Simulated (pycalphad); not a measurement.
All values are pycalphad results on the COST 507 light-alloy database (1999) (1 atm), not direct measurements. The database dates from 1999; later assessments differ in places, in temperatures and in the compounds included. Amounts are mole fractions of atoms.

Give the equilibrium state of Cu-29Y (at.%) at 900 K.


```
T = 900.00 K, P = 101325 Pa, N = 1 mol of atoms
G = -61978 J/mol, H = -4230 J/mol, S = 64.16 J/(mol K)  (SER reference)
chemical potentials (J/mol): Cu -51527, Y -87564
phase             fraction      x(Cu)       x(Y)
CU2Y_R              0.6100     0.6667     0.3333
CU7Y2               0.3900     0.7778     0.2222
```

Give the equilibrium state of Cu-29Y (at.%) at 1150 K.

liquid, fraction 0.892, with 29.8 Y at.%; CU7Y2, fraction 0.108, with 22.2 Y at.%.

Database names, with the compositions (at.%) that they take in these runs: CU7Y2: Cu 78 Y 22; CU2Y_R: Cu 67 Y 33.
